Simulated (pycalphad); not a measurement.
**Effect of Al content in Mg-Al-Cu**

CALPHAD calculation (pycalphad, COST 507 light-alloy database (1999)), 1 atm. These are 1990s assessments: newer ones move some temperatures and phases. Amounts are mole fractions of atoms.

| alloy | liquidus (K) | first solid | solidus (K) | phases at 550 K |
|---|---|---|---|---|
| Mg-1.06Al-3.11Cu (at.%) | 891 | HCP_A3 | 754 | HCP_A3 0.93, LAVES_C15 0.05, CUMG2 0.02 |
| Mg-1.6Al-3.11Cu (at.%) | 889 | HCP_A3 | 774 | HCP_A3 0.93, LAVES_C15 0.07 |
| Mg-2.13Al-3.11Cu (at.%) | 886 | HCP_A3 | 793 | HCP_A3 0.92, LAVES_C15 0.08 |
| Mg-6.39Al-3.11Cu (at.%) | 866 | HCP_A3 | 771 | HCP_A3 0.87, QPHASE 0.07, LAVES_C36 0.06 |
| Mg-8.52Al-3.11Cu (at.%) | 855 | HCP_A3 | 752 | HCP_A3 0.83, QPHASE 0.17 |

Database names, with the compositions (at.%) that they take in these runs: LAVES_C15: Cu 35-47 Mg 33 Al 19-31; CUMG2: Mg 67 Cu 33; LAVES_C36: Cu 30-38 Al 29-37 Mg 33; QPHASE: Al 44 Mg 37 Cu 19. HCP_A3 is hcp.
